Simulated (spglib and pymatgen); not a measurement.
PrBPt$_{4}$ in P6/mmm

```cif
data_B2Pr2Pt8
_chemical_formula_sum 'Pr2 B2 Pt8'
_space_group_name_H-M_alt 'P6/mmm'
_space_group_IT_number 191
_space_group_name_Hall '-P 6 2'
_cell_length_a 5.47112
_cell_length_b 5.47112
_cell_length_c 7.69044
_cell_angle_alpha 90.000
_cell_angle_beta 90.000
_cell_angle_gamma 120.000
loop_
_atom_site_label
_atom_site_type_symbol
_atom_site_symmetry_multiplicity
_atom_site_Wyckoff_symbol
_atom_site_fract_x
_atom_site_fract_y
_atom_site_fract_z
_atom_site_occupancy
Pr1 Pr 1 b 0.00000 0.00000 0.50000 1
Pr2 Pr 1 a 0.00000 0.00000 0.00000 1
B1 B 2 d 0.33333 0.66667 0.50000 1
Pt1 Pt 2 c 0.33333 0.66667 0.00000 1
Pt2 Pt 6 i 0.50000 0.50000 0.29971 1
```

Task: Do the factor-group analysis of the Γ-point phonons.

Result: Point group 6/mmm, 12 atoms in the primitive cell, 36 modes. Γ = A1g + 3B1g + B2g + 2E1g + 3E2g + 5A2u + B1u + B2u + 6E1u + E2u. Acoustic: A2u + E1u. IR active: 4A2u + 5E1u. Raman active: A1g + 2E1g + 3E2g. Silent: 3B1g + B2g + B1u + B2u + E2u. (Labels as in phonopy's character tables, standard setting.)

Structure: Materials Project mp-13483, relaxed with DFT. Analysis: spglib and pymatgen, 0.01 Å.
